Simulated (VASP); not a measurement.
**TiSeO with TPSS + D4: from relaxation to properties**

Wanted: the relaxed cell of TiSeO and its properties. The steps: rough relaxation of the start cell, relaxing cell and atoms (TPSS + D4), density, ELF and potential (TPSS + D4), band structure (TPSS + D4), total and projected DOS (TPSS + D4) and band structure (TPSS + D4 + SOC). The cell is invented: it takes the structure of a Materials Project entry for TiSeS (space group 156 there), with some of its atoms replaced by other elements, volume scaled by an estimate. It may not be a known or stable phase. Left out of this account: 3 further runs (self-consistent run: a volume scan without its fit; self-consistent run: a spoilt try).

Program: VASP 6.6.1. Level of theory: TPSS with D4, no spin polarisation; plane waves and PAW (Se, Ti_sv, O), in the first sound run; inputs show where later runs differ. Results are calculated unless marked as measured.

## (1) The structure

Before any relaxation, the start is as follows. It takes space group P3m1 (No. 156, trigonal). Conventional cell: a = 3.118 Å, b = 3.118 Å, c = 5.526 Å, α = 90.00°, β = 90.00°, γ = 120.00°. Nearest to Se lie 3 Ti at 2.29 Å. Nearest to Ti lie 3 O at 2.16 Å and 3 Se at 2.29 Å. O has 3 Ti at 2.16 Å nearest. It derives from TiSeS. it takes the structure of a Materials Project entry for TiSeS (space group 156 there), with some of its atoms replaced by other elements, volume scaled by an estimate. Farther neighbours and most contacts between anions are not listed.

## (2) Rough relaxation of the start cell

The start is only an estimate, so a cheap relaxation brings it near a minimum before any careful run. TPSS is an older meta-GGA. A dispersion term adds the long-range attraction that semilocal functionals lack. D4 lets the coefficients depend on atomic charges too.

Input file INCAR:

```
SYSTEM = TiSeO
PREC = Normal
ENCUT = 520
EDIFF = 1E-05
NELM = 60
ISMEAR = 0
SIGMA = 0.05
LREAL = .FALSE.
ALGO = Normal
METAGGA = TPSS
IVDW = 13
LASPH = .TRUE.
NBANDS = 18
LORBIT = 11
LWAVE = .FALSE.
LCHARG = .FALSE.
IBRION = 2
NSW = 40
ISIF = 3
EDIFFG = -0.04
```

Input file POSCAR:

```
TiSeO
1.0
    3.1183080000      0.0000000000      0.0000000000
   -1.5591540000      2.7005340000      0.0000000000
    0.0000000000      0.0000000000      5.5262520000
Se Ti O
1 1 1
Direct
    0.0000000000      0.0000000000      0.2432106800
    0.6666666700      0.3333333300      0.9859768000
    0.3333333300      0.6666666700      0.7708135100
```

Input file KPOINTS:

```
Automatic mesh
0
Gamma
6 6 3
0 0 0
```

PAW data sets: Se, Ti_sv and O (PBE family, release 64).

The run is started by

```console
> mpirun -np 1 vasp_std
```

The log of the run:

```text
[banner, memory and clock lines left out]
running    1 mpi-ranks, on    1 nodes
 distrk:  each k-point on    1 cores,    1 groups
 distr:  one band on    1 cores,    1 groups

 POSCAR found type information on POSCAR SeTiO
 POSCAR found :  3 types and       3 ions
|                                                                             |
|               ----> ADVICE to this user running VASP <----                  |
|                                                                             |
|     You enforced a specific xc type in the INCAR file but a different       |
|     [... a line on the potential file left out ...]
|     I HOPE YOU KNOW WHAT YOU ARE DOING!                                     |
|                                                                             |

 LDA part: xc-table for (None), standard interpolation
 POSCAR, INCAR and KPOINTS ok, starting setup
 FFT: planning ... GRIDC
 FFT: planning ... GRID_SOFT
 FFT: planning ... GRID
 WAVECAR not read
 entering main loop
       N       E                     dE             d eps       ncg     rms          rms(c)
DAV:   1     0.191556854345E+03    0.19156E+03   -0.13614E+04   862   0.156E+03
DAV:   2    -0.159202876052E+03   -0.35076E+03   -0.34372E+03  1068   0.462E+02
DAV:   3    -0.247427907507E+03   -0.88225E+02   -0.86361E+02   878   0.249E+02
DAV:   4    -0.254767638401E+03   -0.73397E+01   -0.72507E+01   872   0.809E+01
DAV:   5    -0.255155804686E+03   -0.38817E+00   -0.38784E+00  1006   0.197E+01    0.226E+01
DAV:   6    -0.447067938043E+02    0.21045E+03   -0.70026E+03   654   0.965E+02    0.227E+01
DAV:   7    -0.425066414949E+02    0.22002E+01   -0.25496E+01   840   0.621E+01    0.154E+01
DAV:   8    -0.379052465008E+02    0.46014E+01   -0.11484E+01   824   0.350E+01    0.544E+00
DAV:   9    -0.378331289421E+02    0.72118E-01   -0.16976E+00   706   0.857E+00    0.359E+00
DAV:  10    -0.382555560923E+02   -0.42243E+00   -0.39558E+00   860   0.119E+01    0.607E+00
DAV:  11    -0.379642523334E+02    0.29130E+00   -0.17770E+00   814   0.114E+01    0.255E+00
DAV:  12    -0.380646721547E+02   -0.10042E+00   -0.20430E-01   772   0.396E+00    0.239E+00
DAV:  13    -0.380644304695E+02    0.24169E-03   -0.80609E-01   746   0.772E+00    0.188E+00
DAV:  14    -0.380407269699E+02    0.23703E-01   -0.71619E-02   692   0.273E+00    0.108E+00
DAV:  15    -0.380408493091E+02   -0.12234E-03   -0.22189E-03   894   0.366E-01    0.109E+00
DAV:  16    -0.380406775472E+02    0.17176E-03   -0.52994E-04   850   0.107E-01    0.116E+00
DAV:  17    -0.380327936569E+02    0.78839E-02   -0.47320E-02   728   0.193E+00    0.209E-01
DAV:  18    -0.380372481853E+02   -0.44545E-02   -0.15006E-02   912   0.712E-01    0.308E-01
DAV:  19    -0.380379434942E+02   -0.69531E-03   -0.53878E-03   900   0.361E-01    0.485E-01
DAV:  20    -0.380367757310E+02    0.11678E-02   -0.43746E-04   688   0.203E-01    0.406E-01
DAV:  21    -0.380361218332E+02    0.65390E-03   -0.40513E-04   886   0.176E-01    0.304E-01
DAV:  22    -0.380361052592E+02    0.16574E-04   -0.41762E-04   844   0.110E-01    0.228E-01
DAV:  23    -0.380362016286E+02   -0.96369E-04   -0.24197E-04   866   0.750E-02    0.172E-01
DAV:  24    -0.380362691733E+02   -0.67545E-04   -0.97251E-05   784   0.493E-02    0.143E-01
DAV:  25    -0.380362950697E+02   -0.25896E-04   -0.34692E-05   540   0.336E-02    0.127E-01
DAV:  26    -0.380362788076E+02    0.16262E-04   -0.13210E-04   786   0.679E-02    0.742E-02
DAV:  27    -0.380363013039E+02   -0.22496E-04   -0.93548E-05   822   0.471E-02    0.363E-02
DAV:  28    -0.380363204843E+02   -0.19180E-04   -0.52529E-05   688   0.336E-02    0.117E-02
DAV:  29    -0.380363285802E+02   -0.80959E-05   -0.21926E-05   538   0.214E-02
   1 F= -.39099266E+02 E0= -.39099187E+02  d E =-.390993E+02
 curvature:   0.00 expect dE= 0.000E+00 dE for cont linesearch  0.000E+00
 trial: gam= 0.00000 g(F)=  0.513E+01 g(S)=  0.767E+00 ort = 0.000E+00 (trialstep = 0.100E+01)
 search vector abs. value=  0.590E+01
 bond charge predicted
       N       E                     dE             d eps       ncg     rms          rms(c)
DAV:   1    -0.249642738429E+02    0.13072E+02   -0.95354E+02   706   0.445E+02    0.140E+01
DAV:   2    -0.400559091496E+02   -0.15092E+02   -0.16899E+02   612   0.106E+02    0.105E+01
DAV:   3    -0.397042662580E+02    0.35164E+00   -0.18313E+01   900   0.268E+01    0.951E+00
DAV:   4    -0.391450457336E+02    0.55922E+00   -0.49510E+00   774   0.173E+01    0.451E+00
DAV:   5    -0.390001510548E+02    0.14489E+00   -0.34869E+00   960   0.109E+01    0.184E+00
DAV:   6    -0.389899311242E+02    0.10220E-01   -0.41203E-01   826   0.396E+00    0.138E+00
DAV:   7    -0.389938058506E+02   -0.38747E-02   -0.28536E-02   926   0.121E+00    0.121E+00
DAV:   8    -0.390006620109E+02   -0.68562E-02   -0.67404E-02   758   0.205E+00    0.559E-01
DAV:   9    -0.389986017806E+02    0.20602E-02   -0.13316E-02   872   0.740E-01    0.543E-01
DAV:  10    -0.389973778435E+02    0.12239E-02   -0.36312E-04   674   0.195E-01    0.433E-01
DAV:  11    -0.389967722143E+02    0.60563E-03   -0.71655E-03   908   0.507E-01    0.391E-02
DAV:  12    -0.389976271554E+02   -0.85494E-03   -0.35918E-03   916   0.307E-01    0.177E-01
DAV:  13    -0.389975180989E+02    0.10906E-03   -0.42198E-04   820   0.116E-01    0.181E-01
DAV:  14    -0.389972985720E+02    0.21953E-03   -0.52479E-05   598   0.660E-02    0.126E-01
DAV:  15    -0.389973143876E+02   -0.15816E-04   -0.17887E-03   828   0.234E-01    0.818E-02
DAV:  16    -0.389973177825E+02   -0.33949E-05   -0.16216E-04   792   0.934E-02    0.559E-02
DAV:  17    -0.389973097600E+02    0.80225E-05   -0.20109E-05   534   0.280E-02
   2 F= -.39925796E+02 E0= -.39924109E+02  d E =-.826530E+00
[... from here on, the cycles between the ionic steps are left out ...]
   3 F= -.40537325E+02 E0= -.40535172E+02  d E =-.143806E+01
   4 F= -.40697047E+02 E0= -.40695205E+02  d E =-.159721E+00
   5 F= -.40777323E+02 E0= -.40775274E+02  d E =-.239997E+00
   6 F= -.40804868E+02 E0= -.40804660E+02  d E =-.275455E-01
   7 F= -.40805329E+02 E0= -.40805210E+02  d E =-.280064E-01
   8 F= -.40809927E+02 E0= -.40809810E+02  d E =-.459797E-02
   9 F= -.40809947E+02 E0= -.40809838E+02  d E =-.461771E-02
  10 F= -.40811593E+02 E0= -.40811325E+02  d E =-.164607E-02
  11 F= -.40811585E+02 E0= -.40811334E+02  d E =-.163821E-02
  12 F= -.40811588E+02 E0= -.40811334E+02  d E =-.164136E-02
  13 F= -.40811590E+02 E0= -.40811330E+02  d E =-.164307E-02
  14 F= -.40812090E+02 E0= -.40811829E+02  d E =-.499788E-03
  15 F= -.40812718E+02 E0= -.40812456E+02  d E =-.112806E-02
  16 F= -.40812694E+02 E0= -.40812429E+02  d E =-.110445E-02
  17 F= -.40812912E+02 E0= -.40812649E+02  d E =-.132167E-02
  18 F= -.40813256E+02 E0= -.40812973E+02  d E =-.344644E-03
 trial-energy change:   -0.000345  1 .order   -0.000364   -0.000426   -0.000302
 step:   0.8486(harm=  0.8486)  dis= 0.00977  next Energy=   -40.813643 (dE=-0.732E-03)
 bond charge predicted
       N       E                     dE             d eps       ncg     rms          rms(c)
DAV:   1    -0.397144196158E+02    0.54840E-03   -0.25405E-01   612   0.561E+00    0.275E-01
DAV:   2    -0.397152489876E+02   -0.82937E-03   -0.27131E-02   642   0.130E+00    0.246E-01
DAV:   3    -0.397145614031E+02    0.68758E-03   -0.66592E-03   724   0.582E-01    0.111E-01
DAV:   4    -0.397143788647E+02    0.18254E-03   -0.86467E-04   700   0.245E-01    0.485E-02
DAV:   5    -0.397143741685E+02    0.46961E-05   -0.13590E-04   832   0.966E-02    0.154E-02
DAV:   6    -0.397143754521E+02   -0.12836E-05   -0.76854E-06   378   0.241E-02
  19 F= -.40813533E+02 E0= -.40813199E+02  d E =-.621702E-03
 curvature:  -1.39 expect dE=-0.582E-03 dE for cont linesearch -0.758E-05
 trial: gam= 0.44254 g(F)=  0.190E-05 g(S)=  0.417E-03 ort =-0.176E-03 (trialstep = 0.368E+00)
 search vector abs. value=  0.137E-02
 reached required accuracy - stopping structural energy minimisation
```

Elapsed: 6.8 min, on 1 MPI rank of AMD EPYC 9R14 (Zen 4), shared host; peak memory 0.12 GiB.

The logs omit lines about the potential files and the build; timing stands in the text.

Parts of OUTCAR (step 2):

```text
ion  position               nearest neighbor table
   1  0.000  0.000  0.243-   2 2.29   2 2.29   2 2.29
   2  0.667  0.333  0.986-   3 2.16   3 2.16   3 2.16   1 2.29   1 2.29   1 2.29
   3  0.333  0.667  0.771-   2 2.16   2 2.16   2 2.16

  LATTYP: Found a hexagonal cell.
 ALAT       =     3.1183080000
 C/A-ratio  =     1.7721956907

 Subroutine GETGRP returns: Found  6 space group operations
 (whereof  6 operations were pure point group operations)

The static configuration has the point symmetry C_3v.

 Found     17 irreducible k-points:

   k-points           NKPTS =     17   k-points in BZ     NKDIM =     17   number of bands    NBANDS=     18

   dimension x,y,z NGX =    18 NGY =   18 NGZ =   32
   dimension x,y,z NGXF=    36 NGYF=   36 NGZF=   64

   ENCUT  =  520.0 eV  38.22 Ry    6.18 a.u.   5.80  5.80 10.28*2*pi/ulx,y,z

   NELECT =      24.0000    total number of electrons

 k-points in reciprocal lattice and weights: Automatic mesh
   0.00000000  0.00000000  0.00000000       0.009
   0.16666667 -0.00000000  0.00000000       0.056
   0.33333333 -0.00000000  0.00000000       0.056
   0.50000000 -0.00000000  0.00000000       0.028
   0.16666667  0.16666667  0.00000000       0.056
   0.33333333  0.16666667  0.00000000       0.111
   0.33333333  0.33333333  0.00000000       0.019
   0.00000000  0.00000000  0.33333333       0.019
   0.16666667 -0.00000000  0.33333333       0.056
[...]
-0.16666667  0.50000000  0.33333333       0.111
   0.33333333  0.33333333  0.33333333       0.037

 average (electrostatic) potential at core
       1 -53.0604       2 -77.6222       3 -72.1167

 E-fermi :   6.4691

 k-point     1 :       0.0000    0.0000    0.0000
  band No.  band energies     occupation
    ...
      8       0.0853      2.00000
      9       0.0854      2.00000
     10       4.2292      2.00000
     11       6.4351      1.66389
     12       6.4351      1.66379
     13       7.0228      0.00000
     14       7.0228      0.00000
     15       7.4447      0.00000
     16       9.9205      0.00000
     17      10.1318      0.00000
    ...

 k-point     2 :       0.1667   -0.0000    0.0000
  band No.  band energies     occupation
    ...
      8       0.1336      2.00000
      9       0.2743      2.00000
     10       4.0788      2.00000
     11       4.7134      2.00000
     12       5.6494      2.00000
     13       6.7434      0.00000
     14       7.5278      0.00000
     15       7.9851      0.00000
     16       9.4286      0.00000
     17       9.8707      0.00000
    ...

 k-point     3 :       0.3333   -0.0000    0.0000
  band No.  band energies     occupation
    ...
      8       0.6499      2.00000
      9       0.7219      2.00000
     10       1.8784      2.00000
     11       3.7561      2.00000
     12       4.9403      2.00000
     13       6.8586      0.00000
     14       7.5897      0.00000
     15       7.7628      0.00000
     16       9.0980      0.00000
     17       9.5955      0.00000
    ...

  DFT-D4 for vdW energy calculation

  Edisp (eV):   -1.09916

  Total      -0.11284    -0.11284    -0.02232    -0.00000     0.00000     0.00000
  in kB      -3.86240    -3.86240    -0.76401    -0.00000     0.00000     0.00000
  external pressure =       -2.83 kB  Pullay stress =        0.00 kB

  energy-cutoff  :      520.00
  volume of cell :       46.81
      direct lattice vectors                 reciprocal lattice vectors
     3.223508612 -0.000000000 -0.000000000     0.310220980  0.179106162 -0.000000000
    -1.611754306  2.791640408  0.000000000     0.000000000  0.358212325 -0.000000000
    -0.000000000  0.000000000  5.201337564     0.000000000  0.000000000  0.192258239

 POSITION                                       TOTAL-FORCE (eV/Angst)
 -----------------------------------------------------------------------------------
     -0.00000      0.00000      1.39828        -0.000000      0.000000      0.004789
      1.61175      0.93055      4.84583         0.000000     -0.000000     -0.003976
     -0.00000      1.86109      4.15857        -0.000000     -0.000000     -0.000813
 -----------------------------------------------------------------------------------
    total drift:                               -0.000008      0.000007     -0.002555

  FREE ENERGIE OF THE ION-ELECTRON SYSTEM (eV)
  ---------------------------------------------------
  free  energy   TOTEN  =       -40.8135333954 eV

  energy  without entropy=      -40.8128646306  energy(sigma->0) =      -40.81319901

 reached required accuracy - stopping structural energy minimisation

 total charge
# of ion       s       p       d       tot
------------------------------------------
    1        1.475   2.367   0.042   3.884
    2        2.177   6.197   1.847  10.221
    3        1.558   3.451   0.000   5.009
--------------------------------------------------
tot          5.210  12.015   1.889  19.114

[... 3 further parts left out ...]
```

CONTCAR:

```
TiSeO
   1.00000000000000
     3.2235086117296285   -0.0000000000000000   -0.0000000000000000
    -1.6117543058648143    2.7916404075447252    0.0000000000000000
    -0.0000000000000000    0.0000000000000000    5.2013375643094104
  Se              Ti              O
     1     1     1
Direct
     0.0000000000000000    0.0000000000000000    0.2688313820673491
     0.6666666699999979    0.3333333300000021    0.9316499831170072
     0.3333333300000021    0.6666666699999979    0.7995196248156405
```

This run has no spin polarisation, although Ti can carry a moment. The gap is read on the k-mesh alone, so it is an upper bound where the band edges lie off the mesh. The gap is under twice the smearing width, so the edge states are partly filled and the run can't tell a small gap from a semimetal. This relaxation is a rough one on cheap settings, only to bring the start near its minimum. The PAW data sets were made with PBE, which is usual practice but a small mismatch for other functionals. The run keeps the 6 symmetry operations of its start, so it cannot find a distortion of lower symmetry.

Step by step:

| step | energy less that of the first step (eV) | largest force (eV/Å) | pressure (GPa) | volume (Å³) |
| --- | --- | --- | --- | --- |
| 1 | 0.0000 | 8.3553 | 13.09 | 46.54 |
| 2 | -0.8265 | 2.6835 | -17.47 | 55.58 |
| 3 | -1.4381 | 1.8843 | -10.58 | 51.31 |
| 4 | -1.5978 | 1.0441 | 8.08 | 45.34 |
| 5 | -1.6781 | 0.4576 | 0.04 | 47.40 |
| 6 | -1.7056 | 0.2224 | 0.81 | 47.26 |
| 7 | -1.7061 | 0.3008 | 0.90 | 47.24 |
| 8 | -1.7107 | 0.1246 | -1.25 | 47.73 |
| 9 | -1.7107 | 0.1490 | -0.74 | 47.66 |
| 10 | -1.7123 | 0.0697 | 0.19 | 47.38 |
| 11 | -1.7123 | 0.0553 | -0.02 | 47.41 |
| 12 | -1.7123 | 0.0603 | -0.13 | 47.40 |
| 13 | -1.7123 | 0.0660 | -0.13 | 47.39 |
| 14 | -1.7128 | 0.0651 | 0.06 | 47.27 |
| 15 | -1.7135 | 0.0935 | 0.26 | 47.05 |
| 16 | -1.7134 | 0.1533 | 0.59 | 46.61 |
| 17 | -1.7136 | 0.1212 | 0.33 | 46.85 |
| 18 | -1.7140 | 0.0907 | 0.16 | 46.84 |
| 19 | -1.7143 | 0.0048 | -0.28 | 46.81 |

| conventional cell, symmetrised | before | after | change |
| --- | --- | --- | --- |
| a (Å) | 3.118 | 3.224 | +3.4 % |
| b (Å) | 3.118 | 3.224 | +3.4 % |
| c (Å) | 5.526 | 5.201 | -5.9 % |
| volume (Å³/atom) | 15.51 | 15.60 | +0.6 % |

The atoms that moved most (Å, as changes of fractional coordinates times the final cell):

| atom | dx | dy | dz | length |
| --- | --- | --- | --- | --- |
| Ti2 | 0.000 | 0.000 | -0.283 | 0.283 |
| O3 | 0.000 | 0.000 | 0.149 | 0.149 |
| Se1 | 0.000 | 0.000 | 0.133 | 0.133 |

Final coordinates:

```xyz
3
Lattice="3.2235 0.0000 0.0000 -1.6118 2.7916 0.0000 0.0000 0.0000 5.2013" Properties=species:S:1:pos:R:3 pbc="T T T"
Se    0.0000    0.0000    1.3983
Ti    1.6118    0.9305    4.8458
O     0.0000    1.8611    4.1586
```

A gap read on the k-mesh alone can miss the band edges.

This step gave:

- electrons: 24
- bands: 18
- irreducible k-points: 17
- symmetry operations: 6
- free energy (TOTEN): -40.81 eV
- energy at zero smearing: -40.81 eV
- Fermi energy: 6.469 eV
- pressure: -0.2830 GPa
- metallic: no
- valence top at k: 0, 0, 0
- conduction bottom at k: 0.3333, 0.3333, 0
- least direct gap at k: 0, 0, 0
- SCF cycles over all ionic steps: 188
- gap on the k-mesh: 0.06780 eV
- least direct gap on the k-mesh: 0.5877 eV

It ends with a largest force of 0.005 eV/Å and a pressure of -0.28 GPa.

[end of part 1 of 5]

[Lines on the potential files, build, host, timing and source positions are cut from VASP's logs without a mark.]

[Logs are printed without paths, hosts, clocks, repeated set-up lines and the standing remarks that a program may print on its own settings, such as how far it seeks lower states.]

[Hosts, paths, dates, database ids (printed as entryN), source tags and the programs' standing remarks are cut or masked in the printed files.]

[A measured line is paired with the nearest computed mode of its activity, which favours agreement.]

[In band tables of VASP the shares of atoms and orbitals are scaled to a sum of 1 inside the atoms' spheres.]
